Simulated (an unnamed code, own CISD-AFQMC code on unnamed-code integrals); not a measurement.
HN, SMILES `[NH]` (lower triplet) (charge 0, multiplicity 3). The linear singlet lies higher and needs more than one determinant, so no gap is given.

Cartesian coordinates (Å):
```xyz
2

N      0.5208     0.0000     0.0000
H     -0.5208     0.0000     0.0000
```
Charge 0, spin multiplicity 3.

Frozen-core energies in cc-pVTZ from the unnamed code at a geometry from B3LYP-D3(BJ)/def2-TZVP; the HF reference has <S^2> = 2.02 and the T1 diagnostic is 0.010.

```tsv
level	energy (Ha)
HF	-54.98108
MP2	-55.11789
CCSD	-55.13689
```

### Question
Estimate the energies of CCSD(T), CCSDT, phaseless AFQMC, CISD trial (own CISD-AFQMC code on the unnamed code integrals; ±0.12 mHa) and CCSDT(Q), and give each level's difference from CCSDT(Q).

### Answer

| level | energy (Ha) | difference from CCSDT(Q) (mHa) |
|---|---|---|
| MP2 | -55.11789 | 23.33 |
| CCSD | -55.13689 | 4.34 |
| CCSD(T) | -55.14068 | 0.54 |
| CCSDT | -55.14113 | 0.10 |
| phaseless AFQMC, CISD trial (own CISD-AFQMC code on the unnamed code integrals; ±0.12 mHa) | -55.14094 | 0.29 |
| CCSDT(Q) | -55.14123 | 0.00 |
